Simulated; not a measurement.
# 1T-PbTe2 monolayer in a perpendicular field, part 2 of 2

What dipole does a perpendicular field induce in the 1T-PbTe2 monolayer? A positive field points along +c.

Plane-wave DFT, PBE-D3(BJ), built-in PAW.

So far. Step 2 (Relaxing the slab): The lattice constant a goes from 3.875 to 3.882 Å.

## (3) Atoms held, field 0

A sawtooth potential applies the field, turning back in the middle of the vacuum. With the dipole correction the typed value is the field outside the slab. The induced dipole is small, so the SCF threshold is tight.

The cell differs from the one that the last finished run ended in (c 37.173 → 22.373 Å).

Input file input.yaml:

```yaml
crystal:
  lattice:
    - [3.8817056124, 0.0, 0.0]
    - [-1.9408528062, 3.3616556703, 0.0]
    - [0.0, 0.0, 22.3729875916]
  atoms:
    - { symbol: Te, position: [0.6666666667, 0.3333333333, 0.4022708171] }
    - { symbol: Pb, position: [0.0, 0.0, 0.5] }
    - { symbol: Te, position: [0.3333333333, 0.6666666667, 0.5977291829] }
kpoints:
  mp_grid: { grid: [12, 12, 1] }
  band_path:
    path: [[0, 0, 0], [0.5, 0, 0], [0.33333333, 0.33333333, 0], [0, 0, 0]]
    npoints: 16
hamiltonian:
  xc: pbe
  dispersion: d3bj
scf:
  occupations: { method: fermi_dirac, width: 0.02585 }
  convergence: { dr2_threshold: 1.0e-10 }
efield:
  axis: 3
  dipole_correction: true
  ramp_position: 0.97
  ramp_width: 0.06
  amplitude: 0
output:
  dos: { projected: true, e_range: [-6, 5] }
  write_potential: true
  write_density: true
  volumetric_format: npy
  elf: true
```

The run is started by

```
dft run input.yaml --threads 2 --pin off --max-ram 3072MiB --backend cpu --events-out ev --progress --plain --runs-dir out
```

Numbers of over 12 decimals in the logs are rounded to 6 here.

The program printed:

```text
[...]
Crystal: 3 atoms, lattice volume = 291.944 Å³
Basis set: ecut = 420 eV, 5739 PW (Γ)
Bands: 28, of which v1, the nominal top of the filled ones, is band 23 counted from 1 (22 counted from 0)
Symmetry: 6 space group operations
k-points: 19 of 144 (time reversal used)
[...]
SCF iter   1: F=—  HF=-25866.864031 eV  |F-HF|=—  |Δ(HF+E_count)|=         —  Δρ=9.52e-4  dr2=5.88e-3  ethr=1.77e-3  p=0.000 e·Å  D=6.54e-14 V/Å  ΔV_dip=-0.00 eV  dr2_dipole=3.16e-7  V_vac-E_F(+/−)=5.02/5.02 eV  ⟨swp⟩=10.7  Hψ=3068  notcnv=0
efield: sawtooth ramp at fractional position 0.9700 (set: `efield.ramp_position`, or a place that a band, a saddle search or an elastic batch's reference lends), width 0.0600; the density the first Hamiltonian is built on has a dipole p = 0.000 e·Å; the dipole correction subtracts the counter field D = 6.54e-14 V/Å, which shifts the + side's vacuum level by -0.00 eV against the − side's; the planar-averaged density in the ramp window peaks in size at 4.0e-6 e/Å³
[...]
SCF iter   2: F=—  HF=-25866.867804 eV  |F-HF|=—  |Δ(HF+E_count)|=   3.77e-3  Δρ=8.17e-4  dr2=1.54e-2  ethr=1.28e-5  p=0.000 e·Å  D=2.50e-5 V/Å  ΔV_dip=-0.00 eV  dr2_dipole=1.25e-6  V_vac-E_F(+/−)=5.17/5.17 eV  ⟨swp⟩=3.7  Hψ=1525  notcnv=0  defer=3
[...]
SCF iter   9: F=-25866.865079 eV  HF=-25866.865079 eV  |F-HF|=2.18e-11  |Δ(HF+E_count)|=  3.06e-10  Δρ=1.07e-7  dr2=6.13e-11  ethr=1.00e-12  p=-0.000 e·Å  D=-3.18e-7 V/Å  ΔV_dip=0.00 eV  dr2_dipole=1.69e-11  V_vac-E_F(+/−)=5.10/5.10 eV  ⟨swp⟩=5.8  Hψ=1590  notcnv=0
SCF 1 converged in 9 iterations: F = -25866.865079 eV  dr2 = 6.13e-11
[...]
NSCF: frozen V_eff on 49 k-points
efield: sawtooth ramp at fractional position 0.9700 (kept from the solve that this one continues, or follows in the run), width 0.0600; the density the first Hamiltonian is built on has a dipole p = -0.000 e·Å; the dipole correction subtracts the counter field D = -3.18e-7 V/Å, which shifts the + side's vacuum level by +0.00 eV against the − side's; the planar-averaged density in the ramp window peaks in size at 1.2e-6 e/Å³
WARN: The output density's exchange-correlation potential varies sharply where the density is thin. Do not read a vacuum level from v_tot or v_xc, or from such a field of the output density. On a cell that repeats whose density bears no net charge and no dipole along the vacuum's axis use v_es (v_loc + v_h of the components); under efield.dipole_correction with no amplitude use v_es + v_field, which holds any externa [...]
SCF converged after 9 iterations
Free energy (F): -25866.865079 eV
[...]
Internal energy: -25866.862624 eV  (E = F + TS)
E sigma→0 (E₀):  -25866.863852 eV
Entropy (-TS):   -0.002455 eV (-0.818 meV/atom)
Fermi energy:    -0.432076 eV
Dipole field:    D = 0.000004 V/Å  (p = 0.000007 e·Å, saw-weighted, corrected)
Work function:   Φ+ = 5.1043 eV   Φ− = 5.1044 eV
Levels:          The Fermi level and band energies are counted from a zero that moves with the ramp; work functions are not
[...]
--- Band table (eV; the first three rows and the last of 19) ---
  k-point 0: bands = [... 19 lower, -0.1978, 0.2356, 0.2356, 0.5381, 0.5381, 3.3674, 4.0003, 4.0003, ... 1 higher]
  k-point 1: bands = [... 19 lower, -0.7643, -0.0493, 0.0647, 0.3944, 0.4690, 3.4045, 3.7666, 4.0619, ... 1 higher]
  k-point 2: bands = [... 19 lower, -1.7994, -1.0691, -0.3210, 0.2702, 0.2834, 2.6807, 4.1141, 4.1801, ... 1 higher]
  k-point 18: bands = [... 19 lower, -3.6257, -3.6257, -1.8695, -1.8695, -1.2434, 2.2200, 2.2200, 3.5679, ... 1 higher]
```

The job ended after 22 s (2 threads of Intel Xeon at 2.70GHz, shared host; peak memory 0.61 GiB).

Numbers from this step:

```yaml
energy_at_zero_smearing: -25866.8639 eV
work_function_upper_face: 5.104 eV
dipole_along_the_normal: 6.87e-6 e·Å
```

Running mean over a fixed 2.5 Å (it still follows the layers) of the planar mean; the ramp of the sawtooth is left out. The electron's electrostatic potential energy less the Fermi level by z:

| z (Å) | electron's electrostatic potential energy less the Fermi level (eV) |
| --- | --- |
| 3 | 5.10 |
| 4 | 5.10 |
| 5 | 5.10 |
| 6 | 5.04 |
| 7 | 4.13 |
| 8 | 2.11 |
| 9 | -0.242 |
| 10 | -2.95 |
| 11 | -4.89 |
| 12 | -4.30 |
| 13 | -1.14 |
| 14 | 1.16 |
| 15 | 3.20 |
| 16 | 4.93 |
| 17 | 5.09 |
| 18 | 5.10 |
| 19 | 5.10 |

The density of states has structure finer than the step of the table below, so its rows give means over 0.25 eV, whole bins alone (the curve runs from -6 to 1.99 eV). Peaks (eV: height): -2.750: 8.17, -2.330: 3.78, -2.060: 2.68, -1.840: 3.87, -1.670: 5.16, -0.380: 4.34, -0.240: 5.13.

Density of states against energy, zero at the Fermi level; means over each step:

| energy (eV) | density of states (states/eV a cell) |
| --- | --- |
| -4.50 | 0 |
| -4.25 | 0.171 |
| -4.00 | 1.15 |
| -3.75 | 1.34 |
| -3.50 | 1.44 |
| -3.25 | 0.780 |
| -3.00 | 1.54 |
| -2.75 | 4.39 |
| -2.50 | 2.86 |
| -2.25 | 2.49 |
| -2.00 | 1.81 |
| -1.75 | 3.57 |
| -1.50 | 3.32 |
| -1.25 | 2.26 |
| -1.00 | 2.27 |
| -0.75 | 2.00 |
| -0.50 | 3.18 |
| -0.25 | 3.76 |
| 0.00 | 2.90 |
| 0.25 | 2.22 |
| 0.50 | 2.12 |
| 0.75 | 1.82 |
| 1.00 | 0.359 |
| 1.25 | 0 |

Projected DOS per atom over height of the atomic layer and energy from the Fermi level. Layers: Te Pb Te from below.

Ten even steps from '_' (0.00 states/eV) to '@' (1.63 states/eV), each cell a mean:
```
______
______
______
==..==
**..**
##..##
@@::@@
++..++
**..**
%%::%%
##::##
++::++
##==##
**++**
......
--::--
::::::
______
______
______
______
______
```
Columns: height of the atomic layer (Å) from 9 to 13.4; rows upwards: energy from the Fermi level (eV) from -5.96 to 1.96.

Electronic bands along the path, in eV, zero at the Fermi level:

| point | band 20 | band 21 | band 22 | band 23 | band 24 | band 25 | band 26 | band 27 |
| --- | --- | --- | --- | --- | --- | --- | --- | --- |
| Γ | 0.23 | 0.67 | 0.67 | 0.97 | 0.97 | 3.80 | 4.43 | 4.43 |
| halfway | -2.23 | -1.44 | -0.31 | 0.22 | 0.45 | 2.69 | 4.40 | 4.45 |
| M | -2.80 | -2.10 | -0.99 | -0.48 | 0.00 | 2.23 | 3.27 | 4.04 |
| halfway | -2.73 | -2.45 | -1.63 | -1.08 | -0.23 | 2.42 | 3.07 | 4.05 |
| K | -3.19 | -3.19 | -1.44 | -1.44 | -0.81 | 2.65 | 2.65 | 4.00 |
| halfway | -2.37 | -1.82 | -0.97 | -0.40 | 0.59 | 3.04 | 3.31 | 4.85 |
| Γ | 0.23 | 0.67 | 0.67 | 0.97 | 0.97 | 3.80 | 4.43 | 4.43 |

Electrostatic potential energy in the ca plane at fractional y = 0.000, with atoms of Pb within 0.2 Å of it. With pseudopotentials it is smooth inside the atoms' cores, unlike the true potential.

Ten even steps from '0' (-34 eV) to '9' (5 eV), each cell a mean:
```
99999999999999999999986001005899999999999999
99999999999999999999997400037899999999999999
99999999999999999998888765678888899999999999
99999999999999999887889888889887889999999999
99999999999999999876789999999876789999999999
99999999999999999877789999999877789999999999
99999999999999999988888887788888899999999999
99999999999999999999998621268899999999999999
99999999999999999999987100016899999999999999
99999999999999999999985002005899999999999999
```
Columns run along c (16.0 Å, from fractional 0.09 to 0.81 of the cell; values clipped at the 3rd and 97th percentile), rows up along a (3.9 Å). Atoms in or near the plane, at fractional coordinates: Pb at (0.50, 0.00).

Valence density in the ca plane at fractional y = 0.000, with atoms of Pb within 0.2 Å of it. It is the smooth field of the valence electrons, not physical close to the nuclei.

Ten steps, logarithmic in the rise over the least value, from '0' (0.00 × 1e0 e/Å³) to '9' (9.08 × 1e0 e/Å³), each cell a mean:
```
00000000000000000001113689863211000000000000
00000000000000000111112467643211110000000000
00000000000000001122222234332222211000000000
00000000000000001223322112112223221000000000
00000000000000001233322111112233321000000000
00000000000000001233322111112233321000000000
00000000000000001122222222222222221000000000
00000000000000000111222355532221110000000000
00000000000000000011113578753211100000000000
00000000000000000001113699974211000000000000
```
Columns run along c (16.0 Å, from fractional 0.09 to 0.81 of the cell), rows up along a (3.9 Å). Atoms in or near the plane, at fractional coordinates: Pb at (0.50, 0.00).

ELF in the ca plane at fractional y = 0.000, with atoms of Pb within 0.2 Å of it. It is the smooth field of the valence electrons, not physical close to the nuclei.

Ten even steps from '0' (0.00) to '9' (0.70), each cell a mean:
```
00000000000000000111124510154211110000000000
00000000000000012344333554554334432100000000
00000000000000135788753445543567875310000000
00000000000001358998875333335788998631000000
00000000000001479998886311136888899741000000
00000000000001369998886322236888999741000000
00000000000000247898864344434688997521000000
00000000000000013566543455543356653210000000
00000000000000001122224531354222211000000000
00000000000000000011124410044211100000000000
```
Columns run along c (16.0 Å, from fractional 0.09 to 0.81 of the cell), rows up along a (3.9 Å). Atoms in or near the plane, at fractional coordinates: Pb at (0.50, 0.00).

The work function of the upper face is 5.10 eV.

## (4) Single point, field 0.1 V/Å

Edit input.yaml of step 3 so:

```diff
@@ -25,5 +25,4 @@
   ramp_width: 0.06
-  amplitude: 0
+  amplitude: 0.1
 output:
-  dos: { projected: true, e_range: [-6, 5] }
   write_potential: true
@@ -31,2 +30 @@
   volumetric_format: npy
-  elf: true
```

The program printed:

```text
[...]
Crystal: 3 atoms, lattice volume = 291.944 Å³
Basis set: ecut = 420 eV, 5739 PW (Γ)
Bands: 28, of which v1, the nominal top of the filled ones, is band 23 counted from 1 (22 counted from 0)
Symmetry: 6 space group operations
k-points: 19 of 144 (time reversal used)
[...]
k-point 0: bands = [... 19 lower, -0.1985, 0.2350, 0.2350, 0.5376, 0.5376, 3.3575, 3.9998, 3.9998, ... 1 higher]
  k-point 1: bands = [... 19 lower, -0.7648, -0.0498, 0.0642, 0.3938, 0.4685, 3.3971, 3.7512, 4.0614, ... 1 higher]
  k-point 2: bands = [... 19 lower, -1.7999, -1.0696, -0.3216, 0.2697, 0.2828, 2.6787, 4.1136, 4.1500, ... 1 higher]
  k-point 18: bands = [... 19 lower, -3.6265, -3.6260, -1.8736, -1.8665, -1.2439, 2.2170, 2.2219, 3.5672, ... 1 higher]
[key lines of the parts left out:]
SCF converged after 10 iterations
Free energy (F): -25866.867628 eV
Fermi energy:    -0.432588 eV
Dipole field:    D = 0.031600 V/Å  (p = 0.050983 e·Å, saw-weighted, corrected)
```

Elapsed: 23 s, on 2 threads; peak memory 0.57 GiB.

The dipole is 0.0510 e·Å.

## (5) Atoms held, field -0.1 V/Å

Edit input.yaml of step 4 so:

```diff
@@ -25,3 +25,3 @@
   ramp_width: 0.06
-  amplitude: 0.1
+  amplitude: -0.1
 output:
```

The program printed:

```text
[...]
Crystal: 3 atoms, lattice volume = 291.944 Å³
Basis set: ecut = 420 eV, 5739 PW (Γ)
Bands: 28, of which v1, the nominal top of the filled ones, is band 23 counted from 1 (22 counted from 0)
Symmetry: 6 space group operations
k-points: 19 of 144 (time reversal used)
[...]
k-point 0: bands = [... 19 lower, -0.1985, 0.2350, 0.2350, 0.5376, 0.5376, 3.3575, 3.9998, 3.9998, ... 1 higher]
  k-point 1: bands = [... 19 lower, -0.7648, -0.0498, 0.0642, 0.3938, 0.4685, 3.3971, 3.7512, 4.0614, ... 1 higher]
  k-point 2: bands = [... 19 lower, -1.7999, -1.0696, -0.3216, 0.2697, 0.2828, 2.6787, 4.1136, 4.1500, ... 1 higher]
  k-point 18: bands = [... 19 lower, -3.6265, -3.6260, -1.8736, -1.8665, -1.2439, 2.2170, 2.2219, 3.5672, ... 1 higher]
[key lines of the parts left out:]
SCF converged after 10 iterations
Free energy (F): -25866.867628 eV
Fermi energy:    -0.432588 eV
Dipole field:    D = -0.031600 V/Å  (p = -0.050983 e·Å, saw-weighted, corrected)
```

The job ended after 25 s (2 threads; peak memory 0.56 GiB).

The dipole is -0.0510 e·Å.

## (6) Response, atoms held

This step: plane-wave DFT, PBE-D3(BJ), built-in PAW; response to a field along the normal, atoms held.

The dipoles give the slope, and the difference of two potentials shows where the field is screened.

This step gave:

```
equivalent conductor thickness p/(ε₀AE) : 7.070 Å
distance between the outer atoms        : 4.373 Å
```

Dipole of the cell against applied field:

| applied field (V/Å) | dipole of the cell (e·Å) |
| --- | --- |
| -0.1000 | -0.0510 |
| 0.0000 | 6.9e-6 |
| 0.1000 | 0.0510 |

Local field over the applied field, running mean. From the potentials at -0.1 and 0.1 V/Å; running mean over 2.5 Å. Local field over applied field against z:

| z (Å) | local field over applied field |
| --- | --- |
| 4.03 | 0.999 |
| 4.47 | 0.998 |
| 4.77 | 0.995 |
| 5.22 | 0.988 |
| 5.52 | 0.978 |
| 5.97 | 0.949 |
| 6.41 | 0.887 |
| 6.71 | 0.819 |
| 7.16 | 0.681 |
| 7.46 | 0.576 |
| 7.91 | 0.415 |
| 8.35 | 0.264 |
| 8.65 | 0.173 |
| 9.10 | 0.0697 |
| 9.40 | 0.0313 |
| 9.84 | 0.0102 |
| 10.29 | 0.00659 |
| 10.59 | 0.00465 |
| 11.04 | 6.1e-4 |
| 11.34 | 6.1e-4 |
| 11.78 | 0.00465 |
| 12.08 | 0.00659 |
| 12.53 | 0.0102 |
| 12.98 | 0.0313 |
| 13.27 | 0.0697 |
| 13.72 | 0.173 |
| 14.02 | 0.264 |
| 14.47 | 0.415 |
| 14.92 | 0.576 |
| 15.21 | 0.681 |
| 15.66 | 0.819 |
| 15.96 | 0.887 |
| 16.41 | 0.949 |
| 16.85 | 0.978 |
| 17.15 | 0.988 |
| 17.60 | 0.995 |
| 17.90 | 0.998 |
| 18.35 | 0.999 |

Electrons, planar mean, per unit field. The induced electron density by z:

| z (Å) | induced electron density (e/Å³ per V/Å) |
| --- | --- |
| 4.5 | 1.1e-5 |
| 5.0 | 3.3e-5 |
| 5.5 | 9.7e-5 |
| 6.0 | 2.7e-4 |
| 6.5 | 7.0e-4 |
| 7.0 | 0.00163 |
| 7.5 | 0.00307 |
| 8.0 | 0.00336 |
| 8.5 | 0.00122 |
| 9.0 | 3.4e-4 |
| 9.5 | 5.1e-4 |
| 10.0 | 1.1e-4 |
| 10.5 | -5.4e-4 |
| 11.0 | -2.3e-4 |
| 11.5 | 3.6e-4 |
| 12.0 | 4.8e-4 |
| 12.5 | -3.8e-4 |
| 13.0 | -3.5e-4 |
| 13.5 | -4.9e-4 |
| 14.0 | -0.00176 |
| 14.5 | -0.00357 |
| 15.0 | -0.00271 |
| 15.5 | -0.00133 |
| 16.0 | -5.5e-4 |
| 16.5 | -2.1e-4 |
| 17.0 | -7.4e-5 |
| 17.5 | -2.5e-5 |
| 18.0 | -8.0e-6 |

By hand: between -0.1 and 0.1 V/Å the dipole changes by 0.1020 e·Å, a slope of 0.5098 e·Å²/V. A perfect conductor of thickness t has p = ε₀AEt, so t = 180.95 × 0.5098 / 13.049 = 7.07 Å (e/ε₀ = 180.95 V·Å, A in Å²).

The induced dipole is that of a conductor 7.07 Å thick.

## (7) Results

* gap without field: none
* work function, upper face: 5.10 eV
* equivalent conductor thickness, atoms held: 7.07 Å

In words: The induced dipole equals that of a perfect conductor 7.07 Å thick, while the outer atoms lie 4.37 Å apart. There is no gap over 0.03 eV, with or without the field. Spin-orbit coupling is left out, which matters for the bands of elements this heavy.

[Logs are printed without paths, hosts, clocks, repeated set-up lines and the standing remarks that a program may print on its own settings, such as how far it seeks lower states.]

[Hosts, paths, dates, database ids (printed as entryN), source tags and the programs' standing remarks are cut or masked in the printed files.]

[Maps of the electrostatic potential energy from the program leave out the sawtooth potential of an applied field or a dipole correction, so their vacuum need not be flat; planar profiles and work functions include it.]

[The density of states shown here was stored with 400 of the rows of the run's finer table, so its peaks can read low, often by over a quarter, or be missed, and its means over a window can be off by a tenth or more.]
